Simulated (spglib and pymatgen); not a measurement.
```cif
data_Nd8O48S12
_chemical_formula_sum 'Nd8 S12 O48'
_space_group_name_H-M_alt 'C2/c'
_space_group_IT_number 15
_space_group_name_Hall '-C 2yc'
_cell_length_a 21.50136
_cell_length_b 6.68629
_cell_length_c 6.91718
_cell_angle_alpha 90.000
_cell_angle_beta 107.109
_cell_angle_gamma 90.000
loop_
_atom_site_label
_atom_site_type_symbol
_atom_site_symmetry_multiplicity
_atom_site_Wyckoff_symbol
_atom_site_fract_x
_atom_site_fract_y
_atom_site_fract_z
_atom_site_occupancy
Nd1 Nd 8 f 0.36820 0.14560 0.36870 1
S1 S 4 e 0.00000 0.66700 0.25000 1
S2 S 8 f 0.18360 0.18310 0.17940 1
O1 O 8 f 0.44430 0.03620 0.14350 1
O2 O 8 f 0.14770 0.00340 0.62620 1
O3 O 8 f 0.02340 0.21390 0.60870 1
O4 O 8 f 0.15250 0.30990 0.30380 1
O5 O 8 f 0.25110 0.14650 0.29060 1
O6 O 8 f 0.32250 0.19490 0.00340 1
```

Question: Decompose the zone-centre vibrations into irreducible representations and say which are IR or Raman active.

Answer: Point group 2/m, 34 atoms in the primitive cell, 102 modes. Γ = 25Ag + 26Bg + 25Au + 26Bu. Acoustic: Au + 2Bu. IR active: 24Au + 24Bu. Raman active: 25Ag + 26Bg. Silent: none. (Labels as in phonopy's character tables, standard setting.)

Question: Which tensor components does the point group allow?

Answer: 
```
Quantity                                                                                                    Result
------------------------  ----------------------------------------------------------------------------------------
Point group                                                                                                    2/m
Centre of inversion                                                                                            yes
Chiral (Sohncke) group                                                                                          no
Spontaneous polarisation                                                                                 forbidden
Dielectric tensor                                                       4 independent; non-zero ε11, ε22, ε33, ε13
Piezoelectric tensor                                                                                      all zero
Elastic tensor            13 independent; non-zero C11, C12, C13, C15, C22, C23, C25, C33, C35, C44, C46, C55, C66
```

(Cartesian frame: b along y, a along x; Voigt indices.)

Coordinates from mp-29265 of the Materials Project (computed, not measured). Worked out with spglib and pymatgen to 0.01 Å.
